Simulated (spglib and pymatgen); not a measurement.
MnBiS2Cl: a form to analyse

```
CELL_PARAMETERS angstrom
      9.50641     0.00000     0.00000
      0.00000     3.88806     0.00000
      0.00000     0.00000    12.39988
ATOMIC_POSITIONS crystal
  Mn 0.50564 0.75000 0.75965
  Mn 0.49436 0.25000 0.24035
  Mn 0.99436 0.25000 0.25965
  Mn 0.00564 0.75000 0.74035
  Bi 0.80146 0.75000 0.03062
  Bi 0.19854 0.25000 0.96938
  Bi 0.69854 0.25000 0.53062
  Bi 0.30146 0.75000 0.46938
  S  0.24900 0.25000 0.32220
  S  0.75100 0.75000 0.67780
  S  0.25100 0.75000 0.82220
  S  0.74900 0.25000 0.17780
  S  0.55177 0.75000 0.38054
  S  0.44823 0.25000 0.61946
  S  0.94823 0.25000 0.88054
  S  0.05177 0.75000 0.11946
  Cl 0.06560 0.25000 0.61329
  Cl 0.93440 0.75000 0.38671
  Cl 0.43440 0.75000 0.11329
  Cl 0.56560 0.25000 0.88671
```

Task: Compute the reciprocal basis b1, b2, b3 (a_i·b_j = 2π δ_ij).

Result: rows in 1/Å:
```
0.6609  0.0000  0.0000
0.0000  1.6160  0.0000
0.0000  0.0000  0.5067
```

Zone volume 0.5412 Å⁻³.

Task: How many irreducible k-points remain of a Γ-centred 5×11×4 mesh, with time reversal?

Result: 54 of 220.

Structure: Materials Project mp-558130, relaxed with DFT. (spglib and pymatgen; tolerance 0.01 Å.)
